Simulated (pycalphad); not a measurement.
CALPHAD calculation (pycalphad, COST 507 light-alloy database (1999)), 1 atm. The data set is of 1999 and partly superseded. Kinetics are ignored, which matters at the lower temperatures.

Question: How does the equilibrium phase assembly of Al-55.8Cr (at.%) change on cooling from 2127 °C to 252 °C?

Answer: 
| T (°C) | phases above | phases below |
|---|---|---|
| 1602.0 | LIQUID | BCC_A2 + LIQUID |
| 1324.9 | BCC_A2 + LIQUID | BCC_A2 |
| 1318.4 | BCC_A2 | AL8CR5_H + BCC_A2 |
| 1124.9 | AL8CR5_H + BCC_A2 | AL8CR5_L + BCC_A2 |
| 866.2 | AL8CR5_L + BCC_A2 | AL8CR5_L + ALCR2 |
Changes were sought between steps of 75 K, so a narrower field can be missed.

Database names, with the compositions (at.%) that they take in these runs: AL8CR5_H: Al 62 Cr 38; AL8CR5_L: Al 62 Cr 38; ALCR2: Cr 67 Al 33. BCC_A2 is bcc.
